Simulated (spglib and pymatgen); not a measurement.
**PrFeSi2 in Cmcm**

Space group Cmcm (No. 63); a = 4.114 Å, b = 16.952 Å, c = 4.017 Å, α = β = γ = 90.00°

| atom | site | symmetry | x | y | z |
|---|---|---|---|---|---|
| Pr | 4c | m2m | 0.0000 | 0.1080 | 0.7500 |
| Fe | 4c | m2m | 0.0000 | 0.2506 | 0.2500 |
| Si | 4c | m2m | 0.0000 | 0.6907 | 0.2500 |
| Si | 4c | m2m | 0.0000 | 0.5379 | 0.2500 |

Problem. Generate every atomic position in the conventional cell.

Solution. 16 atoms, in fractional coordinates:

| atom | x | y | z |
|---|---|---|---|
| Pr | 0.0000 | 0.1080 | 0.7500 |
| Pr | 0.0000 | 0.8920 | 0.2500 |
| Pr | 0.5000 | 0.3920 | 0.2500 |
| Pr | 0.5000 | 0.6080 | 0.7500 |
| Fe | 0.0000 | 0.2506 | 0.2500 |
| Fe | 0.0000 | 0.7494 | 0.7500 |
| Fe | 0.5000 | 0.2494 | 0.7500 |
| Fe | 0.5000 | 0.7506 | 0.2500 |
| Si | 0.0000 | 0.3093 | 0.7500 |
| Si | 0.0000 | 0.6907 | 0.2500 |
| Si | 0.5000 | 0.1907 | 0.2500 |
| Si | 0.5000 | 0.8093 | 0.7500 |
| Si | 0.0000 | 0.4621 | 0.7500 |
| Si | 0.0000 | 0.5379 | 0.2500 |
| Si | 0.5000 | 0.0379 | 0.2500 |
| Si | 0.5000 | 0.9621 | 0.7500 |

The structure is the DFT-relaxed one (GGA, GGA+U or r2SCAN) of Materials Project entry mp-3275. Analysis: spglib and pymatgen, 0.01 Å.
